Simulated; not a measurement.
**Mo(110) / 1 layer V(110) / Mo(110): resistance against film thickness**

Aim: what a thin film of another metal adds to the resistance, first Mo(110) / 1 layer V(110) / Mo(110).

Program: an electronic-structure code. Level of theory: plane-wave DFT, LDA, PAW files; ballistic transport by layer matching (Landauer), zero bias; PAW set soft_1. Results are calculated unless marked as measured.

### Step 1. The starting structure

The cell holds 10 atoms: 9 Mo and 1 V. Its edges and angles: a = 2.725 Å, b = 2.725 Å, c = 22.006 Å, α = 90.0°, β = 90.0°, γ = 109.5°. It derives from Mo and V. Regions: lead, 9 atoms (9 Mo); films, 1 atom (1 V). The structure is stacked along c, and the current runs across the ab planes.

### Step 2. With 1 layer

The film is laid into the lead at the lead's in-plane lattice, and the cell closes on the lead's own image. The mesh across the current, 28×28, is finer than the density's, because channels open and close sharply across the zone. Energies from -1 to 1 eV in steps of 0.036 eV cover the slope of the Fermi function at 300 K, so the program can form a conductance.

The input, input.yaml:

```yaml
crystal:
  lattice:
    - [1.5735, -2.2252650404, 0.0]
    - [1.5735, 2.2252650404, 0.0]
    - [0.0, 0.0, 22.0057133163]
  atoms:
    - { symbol: Mo, position: [0.0, 0.0, 0.0505610749] }
    - { symbol: Mo, position: [0.5, 0.5, 0.1516832248] }
    - { symbol: Mo, position: [0.0, 0.0, 0.2528053747] }
    - { symbol: Mo, position: [0.5, 0.5, 0.3539275246] }
    - { symbol: V, position: [0.0, 0.0, 0.4494389251] }
    - { symbol: Mo, position: [0.5, 0.5, 0.5449503255] }
    - { symbol: Mo, position: [0.0, 0.0, 0.6460724754] }
    - { symbol: Mo, position: [0.5, 0.5, 0.7471946253] }
    - { symbol: Mo, position: [0.0, 0.0, 0.8483167752] }
    - { symbol: Mo, position: [0.5, 0.5, 0.9494389251] }
kpoints:
  mp_grid: { grid: [15, 15, 2] }
hamiltonian:
  xc: lda
  pseudopotentials: { kind: paw, paw: { folder: soft_1 }, xc_functional: pbe }
scf:
  occupations: { method: fermi_dirac, width: 0.1 }
output:
  transmission: { leads: [[0, 1]], kmesh: [28, 28], e_range: [-1.0, 1.0], de: 0.036 }
  write_potential: true
  write_density: true
  volumetric_format: npy
  elf: true
```

Launch:

```console
$ dft run input.yaml --threads 4 --pin off --max-ram 8192MiB --backend cpu --events-out ev --progress --plain --runs-dir out
```

Numbers of over 12 decimals in the logs are rounded to 6 here.

The program printed:

```text
Engine: dft, x86_64-unknown-linux-gnu
Pseudopotentials: kind: paw
Pseudopotential: Mo, paw, valence charge 14, recommended cutoff 420 eV (normal), soft_1/Mo.paw
Pseudopotential: V, paw, valence charge 13, recommended cutoff 420 eV (normal), soft_1/V.paw
Functional definition: SPW92
  exchange = slater_x
  correlation = pw_c
Crystal: 10 atoms, lattice volume = 154.104 Å³
Basis set: ecut = 420 eV, 3063 PW (Γ)
Bands: 84, of which v1, the nominal top of the filled ones, is band 70 counted from 1 (69 counted from 0)
Symmetry: 8 space group operations
Space group: Cmmm (ITA 65), of the structure as read, at distance tolerance 5.4e-5 Å
k-points: 128 of 450
Non-local potential: Mo, projectors of the file, l = 0: 3, l = 1: 2, l = 2: 2, l = 3: 1
Non-local potential: V, projectors of the file, l = 0: 3, l = 1: 2, l = 2: 3, l = 3: 1
PAW form: soft (Blöchl's): semilocal exchange-correlation on the pseudo side does not see the compensation charge
PAW frozen core: Mo, regenerated for the run's functional, and the local potential with it (the file was generated under x = pbe(κ = 0.804, μ = 0.219515), c = pbe(β = 0.066725))
PAW frozen core: V, regenerated for the run's functional, and the local potential with it (the file was generated under x = pbe(κ = 0.804, μ = 0.219515), c = pbe(β = 0.066725))
PAW one-centre angular grid: Mo, 590 points (default); XC on 64 Gauss nodes
PAW one-centre angular grid: V, 590 points (default); XC on 64 Gauss nodes
Initial density: superposition of atomic densities (chi_scale 0.1, normalization cell, long waves of neutral atoms (reshape's long-wave potential 5.50 eV rms, cloud 3.07 Å wide))
Initial wavefunctions: pseudopotential atomic-orbital guess
Functional: x = slater, c = lda
SCF iter   1: F=—  HF=-46473.649095 eV  |F-HF|=—  |Δ(HF+E_count)|=         —  Δρ=3.01e-1  dr2=9.94e2  ethr=3.10e-3  ⟨swp⟩=4.6  Hψ=34312  notcnv=0  defer=4
preconditioner: auto → Kerker (q_TF=auto, 2.682 Å⁻¹)  [metal: Δε(μ)=0.009 eV  Ē_g=4.859 eV  σ=0.100 eV  W_gap=0.02  n_scr=46 (ndim 8)  ℏωp=23.0 eV  f_vac=0.000  D(μ)=7.84/eV (n_scr^D=86)]
SCF iter   2: F=—  HF=-46451.835715 eV  |F-HF|=—  |Δ(HF+E_count)|=    2.18e1  Δρ=8.48e-2  dr2=5.32e1  ethr=3.10e-3  ⟨swp⟩=5.1  Hψ=68416  notcnv=0  defer=73
automatic band count: the SCF goes on with 98 bands, as 84 were too few: the levels above may hold too much charge
SCF iter   3: F=—  HF=-46447.840017 eV  |F-HF|=—  |Δ(HF+E_count)|=    4.00e0  Δρ=4.47e-2  dr2=2.13e1  ethr=3.10e-3  ⟨swp⟩=2.1  Hψ=25539  notcnv=0  defer=695
SCF iter   4: F=—  HF=-46446.668603 eV  |F-HF|=—  |Δ(HF+E_count)|=    1.17e0  Δρ=9.63e-3  dr2=1.34e0  ethr=3.10e-3  ⟨swp⟩=2.4  Hψ=24189  notcnv=0  defer=624
SCF iter   5: F=—  HF=-46446.608835 eV  |F-HF|=—  |Δ(HF+E_count)|=   5.98e-2  Δρ=1.57e-3  dr2=1.28e-1  ethr=9.61e-4  ⟨swp⟩=2.2  Hψ=15916  notcnv=0  defer=537
SCF iter   6: F=—  HF=-46446.606845 eV  |F-HF|=—  |Δ(HF+E_count)|=   1.99e-3  Δρ=6.68e-4  dr2=3.55e-3  ethr=9.19e-5  ⟨swp⟩=1.0  Hψ=12149  notcnv=0  defer=529
SCF iter   7: F=—  HF=-46446.606674 eV  |F-HF|=—  |Δ(HF+E_count)|=   1.71e-4  Δρ=1.32e-4  dr2=2.21e-4  ethr=2.55e-6  ⟨swp⟩=1.2  Hψ=12221  notcnv=0  defer=528
SCF iter   8: F=—  HF=-46446.606665 eV  |F-HF|=—  |Δ(HF+E_count)|=   9.50e-6  Δρ=4.78e-5  dr2=9.64e-6  ethr=1.59e-7  ⟨swp⟩=1.6  Hψ=12226  notcnv=0  defer=528
SCF iter   9: F=—  HF=-46446.606650 eV  |F-HF|=—  |Δ(HF+E_count)|=   1.45e-5  Δρ=1.11e-5  dr2=1.03e-6  ethr=6.93e-9  ⟨swp⟩=1.5  Hψ=12381  notcnv=0  defer=528
SCF iter  10: F=—  HF=-46446.606650 eV  |F-HF|=—  |Δ(HF+E_count)|=   4.79e-8  Δρ=2.84e-6  dr2=1.00e-7  ethr=7.43e-10  ⟨swp⟩=1.0  Hψ=12017  notcnv=0  defer=528
SCF iter  11: F=-46446.606650 eV  HF=-46446.606650 eV  |F-HF|=3.62e-9  |Δ(HF+E_count)|=   2.75e-9  Δρ=6.68e-7  dr2=3.79e-9  ethr=7.19e-11  ⟨swp⟩=7.2  Hψ=29131  notcnv=0
SCF 1 converged in 11 iterations: F = -46446.606650 eV  dr2 = 3.79e-9
  greatest PAW one-centre occupation: 1.000 electrons in one spin orbital (limit 2), on the V atom at site 4 (counted from 0), in its partial waves of l = 0
transmission: 823 of 8229 steps passed
transmission: 1646 of 8229 steps passed
[...]
transmission: 8229 of 8229 steps passed
SCF converged after 11 iterations
Free energy (F): -46446.606650 eV
Harris-Foulkes:  -46446.606650 eV  (|F-HF|=3.62e-9)
Internal energy: -46446.395667 eV  (E = F + TS)
E sigma→0 (E₀):  -46446.501158 eV
Entropy (-TS):   -0.210983 eV (-21.098 meV/atom)
Fermi energy:    20.354440 eV
--- Per-component energies (eV) ---
  E_band       = -667.951452
  E_kinetic    = 4098.835431
  E_local      = -7979.624089  (includes V_loc(G=0)·N_el)
  E_nonlocal   = 1463.158997
  E_hartree    = 2775.525010
  E_xc         = -1692.486234
  E_vxc        = -2121.158312  (∫ρ·V_xc dr)
  E_paw        = -28971.657638  (= ΣΔE_a)
  E_vpaw       = -1680.215540  (= ΣTr[D̂ρ^β])
  E_aug_tail   = 0.001407  (compensation charges beyond the density's cutoff)
  E_ewald      = -16144.750041
  E_core_change = 4.601490  (= ΣΔE_core)
  E_smearing   = -0.210983  (= −TS)
  E_closure    = -0.000000  (closes the sum)
  Σ components = -46446.606650   (vs F -46446.606650, Δ=0.00e0)
--- Band table (eV; the first three rows and the last of 128) ---
  k-point 0: bands = [... 66 lower, 19.4549, 19.6209, 20.0919, 20.1103, 20.6949, 20.7199, 20.9250, 21.0151, ... 24 higher]
  k-point 1: bands = [... 66 lower, 19.8484, 19.9919, 20.0879, 20.1103, 20.1352, 20.2690, 21.4904, 21.5028, ... 24 higher]
  k-point 2: bands = [... 66 lower, 19.4977, 19.7449, 20.0110, 20.1310, 20.5128, 20.6131, 20.9196, 20.9538, ... 24 higher]
  k-point 127: bands = [... 66 lower, 20.9323, 21.0585, 21.1232, 21.1583, 21.8758, 21.9121, 21.9703, 22.2190, ... 24 higher]
--- Transmission ---
  basis      : 63 plane waves across, 39 finite elements along
  points     : 211, standing for a mesh of 28 x 28
  filling    : by the input's occupations and mesh, since the crystals that have channels conduct as metals do. If one of these is a semiconductor, that mesh has misplaced its level
  energies   : 56 from -1.000000 to 0.980000 eV about the Fermi level, 0.036000 eV apart; the leads are filled to 0.000000 eV, and channels, transmission and decay are at 0.008000 eV
  crystal 0  : Mo1, at the sites [0, 1], period 2.2253 Å, over 20.03 Å; its Hamiltonian steps by up to 3.0 meV
    offset         : up to 0.0000 Å between an atom of the period and one for which it stands
    filled         : 45.6 meV under the level at which it is neutral
    channels       : 1.076531e0 a spin
    conductance    : 1.2057e15 S/m² at 300 K; may be off by some 0.0 % by where its bands' edges are placed, 6.5 % from the k-mesh, 3.4 % from the distance to neutral
    slowest decay  : 0.0284 /Å at (0.3571, 0.1071)
  junction   : crystal 0 to crystal 0, -0.70 to 19.08 Å
    transmission   : 8.058205e-1 a spin
    conductance    : 8.8794e14 S/m² at 300 K (8.7567e14 on every other point, 8.8575e14 on every other energy)
    error estimate : 0.2 % from the energy spacing and 0.0 % from band edges of the leads and from resonances (wavevectors taken as independent; lower de), 6.7 % from the k-mesh, 0.8 % from the steps of its leads' Hamiltonians or their offsets (lay more layers), 0.8 % from the distance to neutral
    resistance     : 2.9694e-4 Ω µm² beyond half of each lead's own
```

Wall time 3.9 min (4 threads of Intel Xeon Platinum 8488C (Sapphire Rapids), shared host); peak memory 1.6 GiB.

This run has no spin polarisation, although V can carry a moment.

Numbers from this step:

```yaml
free_energy: -46446.6067 eV
energy_at_zero_smearing: -46446.5012 eV
fermi_energy: 20.35 eV
cell_area: 7.003 Å²
step_of_the_lead_s_potential: 3 meV
ballistic_conductance_of_the_lead: 1.21e15 S/m²
estimated_errors_of_the_lead_s_conductance: 0, 6.5, 3.4 % (band edges, k-mesh, distance from neutral)
lead_conductance_per_cell: 1.090 G₀
conductance_of_the_junction: 8.88e14 S/m²
junction_conductance_per_cell: 0.8025 G₀
estimated_errors_of_the_junction_s_conductance: 0.2, 0, 6.7, 0.8, 0.8 % (energy step, band edges, k-mesh, leads' steps, distance from neutral)
area_resistance_that_the_stack_adds_contact_term_taken_off_spin_by_spin: 0.2969 fΩ m²
```

Per spin. Transmission, zone mean against energy, zero at the Fermi level:

```tsv
energy (eV)	transmission, zone mean
-1.000	0.825
-0.964	0.836
-0.892	0.854
-0.856	0.844
-0.784	0.836
-0.748	0.828
-0.676	0.822
-0.640	0.813
-0.568	0.807
-0.532	0.803
-0.460	0.781
-0.424	0.770
-0.352	0.759
-0.316	0.758
-0.244	0.768
-0.208	0.772
-0.136	0.783
-0.100	0.791
-0.028	0.794
0.008	0.806
0.080	0.809
0.116	0.806
0.188	0.815
0.224	0.825
0.296	0.871
0.332	0.887
0.404	0.939
0.440	0.972
0.512	1.01
0.548	1.05
0.620	1.11
0.656	1.14
0.728	1.18
0.764	1.19
0.836	1.27
0.872	1.30
0.908	1.32
0.944	1.30
0.980	1.31
```

Per spin. The open channels, zone mean, lead by energy, zero at the Fermi level:

energy (eV), open channels, zone mean, lead and a bar from the least value:
```
   -1.000       1.19 #######
   -0.892       1.15 ######
   -0.820       1.11 #####
   -0.712       1.08 ###
   -0.640       1.09 ####
   -0.532       1.09 ####
   -0.424       0.99 
   -0.352       1.03 #
   -0.244       1.08 ###
   -0.136       1.04 ##
   -0.064       1.05 ##
    0.008       1.08 ###
    0.044       1.14 #####
    0.116       1.15 ######
    0.224       1.30 ###########
    0.332       1.42 ################
    0.404       1.43 ################
    0.512       1.56 #####################
    0.620       1.64 #######################
    0.692       1.72 ##########################
    0.800       1.76 ############################
    0.872       1.79 #############################
    0.980       1.83 ##############################
```

Transmission over k1 and k2. At 0.0080 eV from the Fermi level.

Ten even steps from '_' (0.00) to '@' (2.52), each cell a mean:
```
##########----__________**##****####________------######
########**----____________**##**####________------**####
######++----==..__________::::****::________--------++++
======----++**==..________________..::..____::----------
::::::::==**##**++==::____________::------..__..::::::::
__________--**++******::__________------::::::__________
____________==****@@@@##..________--++==------..________
______________++**@@@@##..____..--::++++------::__......
**::____________::**++::--++**++++::--::......__::######
####==--__________..__--######****++::__________**######
**####**______________++##########++____________..##****
######****__________..++**########--__..__________==++##
########--__......::----++******==::==++..____________==
::::::::__::------====::==::::....**@@@@**--____________
__________::------==++--..______..%%@@@@****--__________
____________--::::------__________--******++**::________
................------::____________--++++**##++--......
------------..__..::::..______________..::++##++==------
##====--------________..****..____________..==----==####
######++------________####**##**____________----++######
########------________####****##==__________----########
########**----________**####**####++________----########
```
Columns: k1 (b1) from -0.5 to 0.464; rows upwards: k2 (b2) from -0.5 to 0.464.

Open channels over k1 and k2. At 0.0080 eV from the Fermi level.

Ten even steps from '_' (0.00) to '@' (3.43), each cell a mean:
```
++++++++++::::__________==++++++++++________::::::++++++
++++++++==::::____________++++++++++________::::::==++++
++++++--::::**--__________::::++++::....____::::::::----
------::--##%%++====______________::::::::::::::::::::::
::::::::####@@++++++++..__________::::::::::::::::::::::
________::++++++++++++++__________::::::::::::::________
__________++++++++######::::::::::++++++::::::::::______
____________==++++%%%%%%::----------++++::::::::::______
++::__________----******--++++++++--::==........::++++++
++++----__________::::==++++++++++++::::________++++++++
++++++++__________::::++++++++++++++::::________..++++++
++++++++++________::::++++++++++++++::::__________====++
++++++++--........==::==++++++++==++++++::::__________--
::::::::..::::::::++==::--------::%%%%%%++++--__________
________::::::::::++++++::::::::::%%%%%%++++++++________
__________::::::::::::::__________++++++++++++++..______
..........::::::::::::::__________::++++++++%%####......
::::::::::::::::::::::::____________..++++++@@%%==::::::
++----::::::::____::::..++++______________==##--::--++++
++++++--::::::________++++++++++____________::::--++++++
++++++++::::::________++++++++++--__________::::++++++++
++++++++++::::________++++++++++++==________::::++++++++
```
Columns: k1 (b1) from -0.5 to 0.464; rows upwards: k2 (b2) from -0.5 to 0.464.

Electrostatic potential energy in the ca plane at fractional y = 0.000, with atoms of Mo and V within 0.2 Å of it. With pseudopotentials it is smooth inside the atoms' cores, unlike the true potential.

Values in eV, 5 rows by 16 columns, each cell a mean:
```
-43   8  20  18 -31 -21  20  21   0 -18  16  20  11 -42  -4  20
  0  18  18  20   5   9  20  19  16   7  20  18  19   1  15  19
 15  21  18  20  17  18  20  19  21  18  21  18  21  15  20  19
-16  15  19  19  -8  -1  20  20  11  -4  19  19  17 -15   9  19
-49   5  21  18 -38 -27  20  21  -3 -19  15  21   8 -48  -9  21
```
Columns run along c (16.0 Å, from fractional 0.04 to 0.77 of the cell; values clipped at the 3rd and 97th percentile), rows up along a (2.7 Å). Atoms in or near the plane, at fractional coordinates: Mo at (0.05, 0.00), Mo at (0.25, 0.00), V at (0.45, 0.00), Mo at (0.65, 0.00).

ELF in the ca plane at fractional y = 0.000, with atoms of Mo and V within 0.2 Å of it. It is the smooth field of the valence electrons, not physical close to the nuclei.

Values, 5 rows by 16 columns, each cell a mean:
```
0.66 0.35 0.34 0.33 0.59 0.52 0.34 0.36 0.35 0.61 0.30 0.34 0.33 0.66 0.41 0.35
0.39 0.33 0.31 0.36 0.34 0.32 0.35 0.33 0.29 0.25 0.36 0.30 0.34 0.39 0.31 0.33
0.29 0.40 0.31 0.40 0.30 0.33 0.37 0.34 0.39 0.25 0.43 0.30 0.40 0.29 0.37 0.33
0.54 0.31 0.31 0.34 0.44 0.38 0.34 0.34 0.27 0.37 0.32 0.30 0.31 0.53 0.32 0.33
0.61 0.38 0.36 0.34 0.58 0.55 0.34 0.38 0.39 0.66 0.31 0.36 0.36 0.61 0.46 0.37
```
Columns run along c (16.0 Å, from fractional 0.04 to 0.77 of the cell), rows up along a (2.7 Å). Atoms in or near the plane, at fractional coordinates: Mo at (0.05, 0.00), Mo at (0.25, 0.00), V at (0.45, 0.00), Mo at (0.65, 0.00).

Valence density in the ca plane at fractional y = 0.000, with atoms of Mo and V within 0.2 Å of it. It is the smooth field of the valence electrons, not physical close to the nuclei.

Ten steps, logarithmic in the rise over the least value, from '0' (0 e/Å³) to '9' (15 e/Å³), each cell a mean:
```
88741000002578752000001589841000002578752000
66520000001366631000000256520000001366631000
33210011000133310001100012200011000134310001
11100011100011100001100000000011000011100001
22100011000022210001100001000011000022200001
55420000000255520000000145410000000245520000
77631000001477751000000478740000001477741000
88741000002688862000001589951000002578852000
```
Columns run along c (16.0 Å, from fractional 0.04 to 0.77 of the cell), rows up along a (2.7 Å). Atoms in or near the plane, at fractional coordinates: Mo at (0.05, 0.00), Mo at (0.25, 0.00), V at (0.45, 0.00), Mo at (0.65, 0.00).

The lead's potential steps by 3 meV from period to period, small in itself. The program estimates the junction's conductance to 6.7 % from the k-mesh, 0.8 % from the leads' distance from neutral and 0.8 % from their steps.

By hand: 1/G − 1/G_lead = 1/0.8879 − 1/1.206 = 0.297 fΩ m² with G in 10¹⁵ S/m².

(Part 1 of 3 ends here.)

[Logs are printed without paths, hosts, clocks, repeated set-up lines and the standing remarks that a program may print on its own settings, such as how far it seeks lower states.]

[Hosts, paths, dates, database ids (printed as entryN), source tags and the programs' standing remarks are cut or masked in the printed files.]
